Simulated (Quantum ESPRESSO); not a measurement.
## Habitual settings against a tight run: Si (I4/mmm, 1 atom in the cell)

Self-consistent single point.

```xyz
1
Lattice="1.6513 -1.6513 1.3401 1.6513 1.6513 1.3401 -1.6513 -1.6513 1.3401" Properties=species:S:1:pos:R:3 pbc="T T T"
Si     0.0000     0.0000     0.0000
```

Method: PBEsol, SSSP 1.1.2 efficiency (PBE) pseudopotentials (plane waves; Quantum ESPRESSO).

Base settings: ecutwfc = 50 Ry; ecutrho = 400 Ry; occupations = smearing; smearing = gauss; degauss = 0.0073499 Ry; input_dft = pbesol; potentials = {Si: Si.pbe-n-rrkjus_psl.1.0.0.UPF}; K_POINTS = automatic 16 16 16 0 0 0; conv_thr = 1e-11 Ry.

Tight run (finer mesh or higher cutoff; not a proven limit): ecutwfc: 50 Ry → 70 Ry; ecutrho: 400 Ry → 560 Ry; conv_thr: 1e-11 Ry → 7.3e-11 Ry; K_POINTS: automatic 16 16 16 0 0 0 → automatic 22 22 22 0 0 0. It gave Fermi level (on the code's own zero) 10.45 eV; pressure -2.84 GPa.

Quick runs, as changes from the base:
- A: the base itself
- B: ecutwfc: 50 Ry → 30 Ry; ecutrho: 400 Ry → 240 Ry; K_POINTS: automatic 16 16 16 0 0 0 → automatic 1 1 1 1 1 1
- C: ecutwfc: 50 Ry → 40 Ry; ecutrho: 400 Ry → 320 Ry; conv_thr: 1e-11 Ry → 7.3e-05 Ry; K_POINTS: automatic 16 16 16 0 0 0 → automatic 6 6 6 1 1 1
- D: ecutwfc: 50 Ry → 30 Ry; ecutrho: 400 Ry → 240 Ry; K_POINTS: automatic 16 16 16 0 0 0 → automatic 3 3 3 1 1 1
- E: ecutwfc: 50 Ry → 25 Ry; ecutrho: 400 Ry → 200 Ry; smearing: gauss → cold; degauss: 0.0073499 Ry → 0.0147 Ry; K_POINTS: automatic 16 16 16 0 0 0 → automatic 2 2 2 1 1 1
- F: K_POINTS: automatic 16 16 16 0 0 0 → automatic 4 4 4 0 0 0

Energies are extrapolated to zero smearing width, which holds to low order in the width alone (under cold and Methfessel-Paxton smearing the free energy itself is taken).

The count of work is k-points × plane waves × bands × iterations; it is no time. 

The starting cell comes from a database of computed structures (which also holds hypothetical and non-ambient phases and stackings), without a prior relaxation at this level. Its lattice was rescaled by a random factor within 2.5 % of one.

```tsv
run	energy less tight (meV/atom)	pressure less tight (GPa)	count of work / tight
A	-4.9	-0.15	0.25
B	13425.4	63.73	0.00038
C	-13.2	1.51	0.0073
D	702.8	14.20	0.0024
E	1525.6	5.00	0.00090
F	132.7	-1.78	0.011
```

Among the runs at the tight run's level, the energy misses run from 4.9 to 13425.4 meV/atom.
